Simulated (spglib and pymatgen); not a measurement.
**PbSe₂O₅: a form to analyse**

Space group P2₁/c (No. 14); a = 4.5571 Å, b = 9.5221 Å, c = 12.5204 Å, α = γ = 90.00°, β = 111.07°

| atom | site | symmetry | x | y | z |
|---|---|---|---|---|---|
| Pb | 4e | 1 | 0.4568 | 0.4577 | 0.1537 |
| Se | 4e | 1 | 0.0933 | 0.2501 | 0.3863 |
| Se | 4e | 1 | 0.8534 | 0.1445 | 0.0800 |
| O | 4e | 1 | 0.1783 | 0.1574 | 0.0247 |
| O | 4e | 1 | 0.2375 | 0.0903 | 0.4430 |
| O | 4e | 1 | 0.0368 | 0.0425 | 0.1928 |
| O | 4e | 1 | 0.1178 | 0.8069 | 0.3651 |
| O | 4e | 1 | 0.2951 | 0.7289 | 0.1534 |

Task: List the strongest reflections for neutron radiation (λ = 1.5401 Å).

Result: Simulated powder pattern, neutron, λ = 1.5401 Å (kinematic, ideal powder, no thermal factors, coherent scattering alone; the 30 strongest lines at most, above 1 %, up to 2θ = 90°):

| 2θ (°) | d (Å) | I/Imax (%) | hkl |
|---|---|---|---|
| 20.87 | 4.252 | 43 | (100) |
| 21.59 | 4.111 | 39 | (-1 1 1) |
| 26.43 | 3.368 | 28 | (111) |
| 26.54 | 3.355 | 29 | (-1 1 3) |
| 27.05 | 3.292 | 30 | (-1 2 1) |
| 28.10 | 3.172 | 46 | (120) |
| 29.60 | 3.014 | 26 | (023) |
| 30.22 | 2.954 | 33 | (-1 0 4) |
| 30.57 | 2.921 | 53 | (004) |
| 32.06 | 2.789 | 69 | (032) |
| 35.73 | 2.510 | 31 | (-1 2 4) |
| 37.82 | 2.376 | 50 | (-1 3 3)+(-1 1 5) |
| 39.51 | 2.279 | 100 | (-2 0 2) |
| 40.89 | 2.205 | 29 | (042) |
| 42.81 | 2.110 | 69 | (-1 4 1) |
| 43.07 | 2.098 | 44 | (025) |
| 50.89 | 1.792 | 34 | (-2 0 6) |
| 54.41 | 1.684 | 35 | (222) |
| 57.72 | 1.595 | 37 | (054) |
| 60.01 | 1.540 | 25 | (-2 2 7) |
| 61.77 | 1.500 | 30 | (-3 1 3) |
| 62.40 | 1.487 | 31 | (-1 2 8) |
| 64.81 | 1.437 | 47 | (-3 2 2) |
| 66.57 | 1.403 | 53 | (-1 5 6)+(-3 2 5) |
| 69.49 | 1.351 | 25 | (071) |
| 71.07 | 1.325 | 56 | (072) |
| 80.41 | 1.193 | 30 | (226) |
| 81.39 | 1.181 | 37 | (-3 5 4) |
| 84.55 | 1.145 | 46 | (-2 7 4) |
| 85.25 | 1.137 | 27 | (350) |

Coordinates from mp-662535 of the Materials Project (computed, not measured). Worked out with spglib and pymatgen to 0.01 Å.
